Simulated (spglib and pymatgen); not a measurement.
# DyH₂ structure problem

```
CELL_PARAMETERS angstrom
      0.00000     2.58956     2.58956
      2.58956     0.00000     2.58956
      2.58956     2.58956     0.00000
ATOMIC_POSITIONS crystal
  Dy 0.00000 0.00000 0.00000
  H  0.25000 0.25000 0.25000
  H  0.75000 0.75000 0.75000
```

### Question
Give the reciprocal lattice vectors (with 2π) and the volume of the Brillouin zone.

### Answer
rows in 1/Å:
```
-1.2132   1.2132   1.2132
 1.2132  -1.2132   1.2132
 1.2132   1.2132  -1.2132
```

Zone volume 7.142 Å⁻³.

### Question
Reduce the Γ-centred 11×11×11 Monkhorst–Pack mesh by symmetry and time reversal: how many points are left?

### Answer
56 of 1331.

Structure: Materials Project mp-24151, relaxed with DFT. Analysis: spglib and pymatgen, 0.01 Å.
